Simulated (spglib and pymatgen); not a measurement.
# TbFeGe2 in Cmcm

```cif
data_Fe4Ge8Tb4
_chemical_formula_sum 'Tb4 Fe4 Ge8'
_space_group_name_H-M_alt 'Cmcm'
_space_group_IT_number 63
_space_group_name_Hall '-C 2c 2'
_cell_length_a 4.17244
_cell_length_b 16.31651
_cell_length_c 4.30419
_cell_angle_alpha 90.000
_cell_angle_beta 90.000
_cell_angle_gamma 90.000
loop_
_atom_site_label
_atom_site_type_symbol
_atom_site_symmetry_multiplicity
_atom_site_Wyckoff_symbol
_atom_site_fract_x
_atom_site_fract_y
_atom_site_fract_z
_atom_site_occupancy
Tb1 Tb 4 c 0.00000 0.10652 0.25000 1
Fe1 Fe 4 c 0.00000 0.31573 0.25000 1
Ge1 Ge 4 c 0.00000 0.45584 0.25000 1
Ge2 Ge 4 c 0.00000 0.74705 0.25000 1
```

Q: Decompose the zone-centre vibrations into irreducible representations and say which are IR or Raman active.

A: Point group mmm, 8 atoms in the primitive cell, 24 modes. Γ = 4Ag + 4B1g + 4B3g + 4B1u + 4B2u + 4B3u. Acoustic: B1u + B2u + B3u. IR active: 3B1u + 3B2u + 3B3u. Raman active: 4Ag + 4B1g + 4B3g. Silent: none. (Labels as in phonopy's character tables, standard setting.)

Structure: Materials Project mp-1078707, relaxed with DFT. Analysis: spglib and pymatgen, 0.01 Å.
